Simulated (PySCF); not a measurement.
Gas-phase reaction: 2 C₂H₅OH → 2 CH₃OH + C₂H₄

Energies from PySCF (xtb for GFN2), thermal terms from the rigid-rotor harmonic-oscillator model, ideal gas at 1 bar. Table values come from the NASA 1993 polynomials. S°(298 K) at PBE0/def2-TZVP differs from the NASA 1993 table for C₂H₅OH (-11 J/mol/K); whether the harmonic model or the table's entry is off was not settled. † marks an energy on the PBE0/def2-TZVP geometry and frequencies; other levels use their own. MP2 freezes the core. All species are closed-shell singlets. B3LYP is the form with VWN-RPA correlation. No R ln 2 is added for the mirror-image form of C₂H₅OH. MP2 isn't extrapolated to the basis-set limit; its ΔH°(298 K) is 140.8 kJ in def2-SVP and 129.0 kJ in def2-TZVPP. The harmonic model lacks anharmonicity and excited electronic states, which grow with temperature; levels with a mode under 35 cm⁻¹ are left out. Internal rotation in C₂H₅OH, CH₃OH is treated as a harmonic vibration of one conformer, which makes the entropy rough.

log10 K (1 bar standard state):

```csv
T (K),table,B3LYP/def2-TZVP†,GFN2-xTB,MP2/def2-SVP†,PBE0/def2-SVP†,LDA/def2-TZVP†
600,-3.3,-0.9,-5.7,-4.1,-5.0,-6.8
1000,0.7,2.6,-0.3,0.7,0.1,-0.9
1400,2.4,4.0,1.9,2.7,2.3,1.5
1800,3.2,4.8,3.1,3.7,3.4,2.8
2500,4.1,5.4,4.2,4.6,4.4,4.0
```
Ten kJ in ΔG° is worth 0.87 decades in K at 600 K and 0.21 at 2500 K.
